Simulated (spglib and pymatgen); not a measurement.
Total pair distribution g(r) of the ideal crystal, all pairs weighted alike, broadened by a Gaussian of σ = 0.08 Å:

| r (Å) | g(r) |
|---|---|
| 1.6 | 0.00 |
| 1.7 | 0.02 |
| 1.8 | 0.42 |
| 1.9 | 1.66 |
| 2.0 | 1.58 |
| 2.1 | 0.37 |
| 2.2 | 0.02 |
| 2.3 | 0.07 |
| 2.4 | 0.76 |
| 2.5 | 2.66 |
| 2.6 | 2.81 |
| 2.7 | 0.78 |
| 2.8 | 0.05 |
| 2.9 | 0.08 |
| 3.0 | 0.57 |
| 3.1 | 1.44 |
| 3.2 | 1.77 |
| 3.3 | 1.33 |
| 3.4 | 0.99 |
| 3.5 | 1.38 |
| 3.6 | 2.05 |
| 3.7 | 1.52 |
| 3.8 | 0.51 |
| 3.9 | 0.60 |
| 4.0 | 1.10 |
| 4.1 | 1.11 |
| 4.2 | 0.99 |
| 4.3 | 0.81 |
| 4.4 | 0.69 |
| 4.5 | 0.74 |
| 4.6 | 0.51 |
| 4.7 | 0.45 |
| 4.8 | 0.49 |
| 4.9 | 0.79 |
| 5.0 | 1.38 |
| 5.1 | 1.31 |
| 5.2 | 0.57 |
| 5.3 | 0.30 |
| 5.4 | 0.87 |
| 5.5 | 1.84 |
| 5.6 | 2.13 |
| 5.7 | 1.81 |
| 5.8 | 0.87 |
| 5.9 | 0.56 |
| 6.0 | 1.10 |

To which candidate does the pair distribution belong?
(A) Y2Fe17C3, R-3m, hexagonal axes (No. 166), a = b = 8.6445 Å, c = 12.4708 Å, α = β = 90.00°, γ = 120.00°
(B) Y2OsC2, Pnma (No. 62), a = 6.4442 Å, b = 5.1323 Å, c = 9.8017 Å, α = β = γ = 90.00°
(C) YCO4, P2₁2₁2₁ (No. 19), a = 4.8899 Å, b = 7.1707 Å, c = 8.7336 Å, α = β = γ = 90.00°
(D) Y3(B3Os4)2, Fmmm (No. 69), a = 5.5252 Å, b = 9.5793 Å, c = 17.6825 Å, α = β = γ = 90.00°

B, Y2OsC2, Pnma (No. 62), a = 6.4442 Å, b = 5.1323 Å, c = 9.8017 Å, α = β = γ = 90.00°

Other candidates: YCO4, DFT-relaxed, Materials Project mp-726614; Y2Fe17C3, DFT-relaxed, Materials Project mp-1190821; Y3(B3Os4)2, DFT-relaxed, Materials Project mp-571209.

The structure is the DFT-relaxed one (GGA, GGA+U or r2SCAN) of Materials Project entry mp-1207742. (spglib and pymatgen; tolerance 0.01 Å.)
